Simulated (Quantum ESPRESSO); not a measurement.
```
LaLiRb2Cl6
1.0
    0.00000     5.36482     5.36482
    5.36482     0.00000     5.36482
    5.36482     5.36482     0.00000
Rb Li La Cl
2 1 1 6
Direct
  0.75000   0.75000   0.75000
  0.25000   0.25000   0.25000
  0.50000   0.50000   0.50000
  0.00000   0.00000   0.00000
  0.74210   0.25790   0.25790
  0.25790   0.74210   0.74210
  0.25790   0.74210   0.25790
  0.74210   0.25790   0.74210
  0.25790   0.25790   0.74210
  0.74210   0.74210   0.25790
```
The cell comes from the Materials Project (a computed structure). It is Rb2LiLaCl6 in Fm-3m; whether this form has been observed was not checked. Stability against distortions was not tested. The run has no spin polarisation.

A lattice sum over point charges, one formal value an element (Rb +1, Li +1, La +3, Cl -1), with no Sternheimer factor, costs far less than a self-consistent run. Taken along the main axis of each site's self-consistent tensor, it gives:

| site | V along that axis, point charges (a.u.) |
|---|---|
| Cl (atoms 5, 6, 7, 8, 9, 10) | 0.038 |

Task: How do the values of a PBE PAW density (pw.x of a modified build of Quantum ESPRESSO, JTH datasets) with the all-electron reconstruction of Petrilli and co-workers compare?

Result: 
```
site  Vzz, PAW (a.u.)  PAW over point charges
----  ---------------  ----------------------
Cl              0.264                     6.9
```
  Cores are frozen. Against all-electron runs on small test molecules, this scheme's |Vzz| missed by −3 to −9 % on Cl.
